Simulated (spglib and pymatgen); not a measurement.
**BaMn3(PO4)3 structure problem**

Space group Imma (No. 74); a = 10.524 Å, b = 14.191 Å, c = 6.811 Å, α = β = γ = 90.00°

```csv
atom,site,symmetry,x,y,z
Ba,4e,mm2,0.0000,0.2500,0.1155
Mn,8g,.2.,0.2500,0.6318,0.2500
Mn,4b,2/m..,0.0000,0.0000,0.5000
P,4e,mm2,0.0000,0.2500,0.6029
P,8g,.2.,0.2500,0.0711,0.2500
O,8h,m..,0.0000,0.1603,0.4769
O,8i,.m.,0.1184,0.2500,0.7439
O,16j,1,0.2107,0.1303,0.0723
O,16j,1,0.1386,0.0013,0.7007
```

Question: Which reflections appear in the electron diffraction pattern down [110]?

Answer: one of each Friedel pair, out to 0.63 1/Å (kinematic intensities, thin crystal, no double diffraction; above 0.5 % of the strongest):

```json
[
 {"hkl": "2 -2 0", "g (1/Å)": "0.237", "d (Å)": "4.227", "I (%)": "100"},
 {"hkl": "002", "g (1/Å)": "0.294", "d (Å)": "3.405", "I (%)": "48"},
 {"hkl": "1 -1 2", "g (1/Å)": "0.317", "d (Å)": "3.159", "I (%)": "54"},
 {"hkl": "1 -1 -2", "g (1/Å)": "0.317", "d (Å)": "3.159", "I (%)": "54"},
 {"hkl": "2 -2 2", "g (1/Å)": "0.377", "d (Å)": "2.652", "I (%)": "10"},
 {"hkl": "2 -2 -2", "g (1/Å)": "0.377", "d (Å)": "2.652", "I (%)": "10"},
 {"hkl": "3 -3 2", "g (1/Å)": "0.461", "d (Å)": "2.171", "I (%)": "39"},
 {"hkl": "3 -3 -2", "g (1/Å)": "0.461", "d (Å)": "2.171", "I (%)": "39"},
 {"hkl": "4 -4 0", "g (1/Å)": "0.473", "d (Å)": "2.113", "I (%)": "22"},
 {"hkl": "4 -4 2", "g (1/Å)": "0.557", "d (Å)": "1.796", "I (%)": "60"},
 {"hkl": "4 -4 -2", "g (1/Å)": "0.557", "d (Å)": "1.796", "I (%)": "60"},
 {"hkl": "004", "g (1/Å)": "0.587", "d (Å)": "1.703", "I (%)": "32"},
 {"hkl": "1 -1 4", "g (1/Å)": "0.599", "d (Å)": "1.669", "I (%)": "0.9"},
 {"hkl": "1 -1 -4", "g (1/Å)": "0.599", "d (Å)": "1.669", "I (%)": "0.9"},
 {"hkl": "2 -2 4", "g (1/Å)": "0.633", "d (Å)": "1.579", "I (%)": "10"},
 {"hkl": "2 -2 -4", "g (1/Å)": "0.633", "d (Å)": "1.579", "I (%)": "10"}
]
```

Coordinates from mp-1204296 of the Materials Project (computed, not measured). (spglib and pymatgen; tolerance 0.01 Å.)
